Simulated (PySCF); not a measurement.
CCl$_{2}$F$_{2}$, charge +1, doublet, geometry from GFN2-xTB (a state made from the parent by changing its charge; the spin is typed, not shown lowest); WB97X/6-31G** run with PySCF.

Here is a job for PySCF.
```python
from pyscf import gto, scf, dft

mol = gto.M(
    atom='''
F    -0.08611042   -1.29728807   -1.00235985
C    -0.04313498   -0.52195631    0.02702019
F    -0.11895766   -1.18414508    1.13081656
Cl   -1.25136054    0.85614747   -0.06467858
Cl    1.37515011    0.64177231   -0.01286446
''',
    basis='6-31g**',
    charge=1,
    spin=1,
    verbose=4,
)

mf = dft.UKS(mol)
mf.xc = 'wb97x'
mf.grids.level = 2
mf.kernel()
```

Output, abridged:

```
PySCF version 2.14.0

[INPUT] verbose = 4
[INPUT] num. atoms = 5
[INPUT] num. electrons = 57
[INPUT] charge = 1
[INPUT] spin (= nelec alpha-beta = 2S) = 1
[INPUT] symmetry False subgroup None
[INPUT] Mole.unit = angstrom
[INPUT] Symbol           X                Y                Z      unit          X                Y                Z       unit  Magmom
[INPUT]  1 F     -0.086110420000  -1.297288070000  -1.002359850000 AA   -0.162725110271  -2.451519156966  -1.894185594760 Bohr   0.0
[INPUT]  2 C     -0.043134980000  -0.521956310000   0.027020190000 AA   -0.081513298589  -0.986354474889   0.051060758934 Bohr   0.0
[INPUT]  3 F     -0.118957660000  -1.184145080000   1.130816560000 AA   -0.224797397819  -2.237709892951   2.136933595523 Bohr   0.0
[INPUT]  4 Cl    -1.251360540000   0.856147470000  -0.064678580000 AA   -2.364728703688   1.617884240539  -0.122224802326 Bohr   0.0
[INPUT]  5 Cl     1.375150110000   0.641772310000  -0.012864460000 AA    2.598657088066   1.212773900229  -0.024310306140 Bohr   0.0

nuclear repulsion = 304.756383266582
number of shells = 34
number of NR pGTOs = 183
number of NR cGTOs = 78
basis = 6-31g**
ecp = {}

******** <class 'pyscf.dft.uks.UKS'> ********
method = UKS
initial guess = minao
damping factor = 0
level_shift factor = 0
DIIS = <class 'pyscf.scf.diis.CDIIS'>
diis_start_cycle = 1
diis_space = 8
diis_damp = 0
SCF conv_tol = 1e-09
SCF conv_tol_grad = None
SCF max_cycles = 50
direct_scf = True
direct_scf_tol = 1e-13
number electrons alpha = 29  beta = 28
XC library pyscf.dft.libxc version 7.1.2
    S. Lehtola, C. Steigemann, M. J. T. Oliveira, and M. A. L. Marques,  SoftwareX 7, 1–5 (2018)
XC functionals = wb97x
    J.-D. Chai and M. Head-Gordon,  J. Chem. Phys. 128, 084106 (2008)
radial grids:
    Treutler-Ahlrichs [JCP 102, 346 (1995); DOI:10.1063/1.469408] (M4) radial grids

becke partition: Becke, JCP 88, 2547 (1988); DOI:10.1063/1.454033
pruning grids: <function nwchem_prune>
grids dens level: 2
symmetrized grids: False
atomic radii adjust function: <function treutler_atomic_radii_adjust>
small_rho_cutoff = 0
Set gradient conv threshold to 3.16228e-05
tot grids = 57912
init E= -1158.77935562604

cycle= 1 E= -1157.35889457084  delta_E= 1.42  |g|= 0.771  |ddm|= 1.74
cycle= 2 E= -1157.31467684188  delta_E= 0.0442  |g|= 0.96  |ddm|= 1.16
cycle= 3 E= -1157.6369089082  delta_E= -0.322  |g|= 0.0529  |ddm|= 0.556
cycle= 4 E= -1157.63800279636  delta_E= -0.00109  |g|= 0.0226  |ddm|= 0.0587
cycle= 5 E= -1157.63827017526  delta_E= -0.000267  |g|= 0.00705  |ddm|= 0.0309
cycle= 6 E= -1157.63832851983  delta_E= -5.83e-05  |g|= 0.00241  |ddm|= 0.0132
cycle= 7 E= -1157.63835742417  delta_E= -2.89e-05  |g|= 0.00156  |ddm|= 0.0107
cycle= 8 E= -1157.63837502274  delta_E= -1.76e-05  |g|= 0.000807  |ddm|= 0.0109
cycle= 9 E= -1157.63838064752  delta_E= -5.62e-06  |g|= 0.000216  |ddm|= 0.00885
cycle= 10 E= -1157.63838089287  delta_E= -2.45e-07  |g|= 6.24e-05  |ddm|= 0.00201
cycle= 11 E= -1157.63838090234  delta_E= -9.47e-09  |g|= 2.47e-05  |ddm|= 0.000268
cycle= 12 E= -1157.63838090345  delta_E= -1.11e-09  |g|= 1.09e-05  |ddm|= 0.000109
cycle= 13 E= -1157.63838090357  delta_E= -1.14e-10  |g|= 3.31e-06  |ddm|= 2.25e-05
Extra cycle  E= -1157.63838090357  delta_E= -4.55e-12  |g|= 3.01e-06  |ddm|= 5.81e-06
converged SCF energy = -1157.63838090357  <S^2> = 0.75594535  2S+1 = 2.0059365
```
